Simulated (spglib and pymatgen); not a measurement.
```yaml
crystal:
  lattice:
    - [5.07464, 0.00000, 0.00000]
    - [-2.53732, 4.39477, 0.00000]
    - [0.00000, 0.00000, 9.24640]
  atoms:
    - { symbol: Li, position: [0.33333, 0.66667, 0.25000] }
    - { symbol: Li, position: [0.66667, 0.33333, 0.75000] }
    - { symbol: Al, position: [0.66667, 0.33333, 0.25000] }
    - { symbol: Al, position: [0.33333, 0.66667, 0.75000] }
    - { symbol: Pd, position: [0.00000, 0.00000, 0.00000] }
    - { symbol: Pd, position: [0.00000, 0.00000, 0.50000] }
    - { symbol: F, position: [0.37246, 0.34317, 0.13905] }
    - { symbol: F, position: [0.62754, 0.65683, 0.86095] }
    - { symbol: F, position: [0.65683, 0.02930, 0.13905] }
    - { symbol: F, position: [0.34317, 0.97070, 0.86095] }
    - { symbol: F, position: [0.97070, 0.62754, 0.13905] }
    - { symbol: F, position: [0.02930, 0.37246, 0.86095] }
    - { symbol: F, position: [0.65683, 0.62754, 0.36095] }
    - { symbol: F, position: [0.34317, 0.37246, 0.63905] }
    - { symbol: F, position: [0.97070, 0.34317, 0.36095] }
    - { symbol: F, position: [0.02930, 0.65683, 0.63905] }
    - { symbol: F, position: [0.37246, 0.02930, 0.36095] }
    - { symbol: F, position: [0.62754, 0.97070, 0.63905] }
```

Compute the reciprocal basis b1, b2, b3 (a_i·b_j = 2π δ_ij).

rows in 1/Å:
```
1.2382  0.7148  0.0000
0.0000  1.4297  0.0000
0.0000  0.0000  0.6795
```

Zone volume 1.203 Å⁻³.

Reduce the Γ-centred 10×10×5 Monkhorst–Pack mesh by symmetry and time reversal: how many points are left?

58 of 500.

Which high-symmetry points and path would a band plot use?

This is not unique; one that fits is the path of Hinuma et al. (seekpath, lattice type hP1): Γ–M, M–K, K–Γ, Γ–A, A–L, L–H, H–A, L–M, H–K, K–H_2.

| point | k1 | k2 | k3 |
|---|---|---|---|
| Γ | 0.0000 | 0.0000 | 0.0000 |
| M | 0.5000 | 0.0000 | 0.0000 |
| K | 0.3333 | 0.3333 | 0.0000 |
| A | 0.0000 | 0.0000 | 0.5000 |
| L | 0.5000 | 0.0000 | 0.5000 |
| H | 0.3333 | 0.3333 | 0.5000 |
| H_2 | 0.3333 | 0.3333 | -0.5000 |

Structure: Materials Project mp-9055, relaxed with DFT. By spglib and pymatgen, symprec 0.01 Å.
